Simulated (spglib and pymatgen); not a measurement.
Space group I4mm (No. 107); a = b = 4.447 Å, c = 10.104 Å, α = β = γ = 90.00°

```csv
atom,site,symmetry,x,y,z
La,2a,4mm,0.0000,0.0000,0.5785
Ge,4b,2mm.,0.0000,0.5000,0.3426
Ge,2a,4mm,0.0000,0.0000,0.0005
Ir,2a,4mm,0.0000,0.0000,0.2388
```

**Question.** Do the factor-group analysis of the Γ-point phonons.

**Answer.** Point group 4mm, 5 atoms in the primitive cell, 15 modes. Γ = 4A1 + B1 + 5E. Acoustic: A1 + E. IR active: 3A1 + 4E. Raman active: 3A1 + B1 + 4E. Silent: none. (Labels as in phonopy's character tables, standard setting.)

The structure is the DFT-relaxed one (GGA, GGA+U or r2SCAN) of Materials Project entry mp-20910. Analysis: spglib and pymatgen, 0.01 Å.
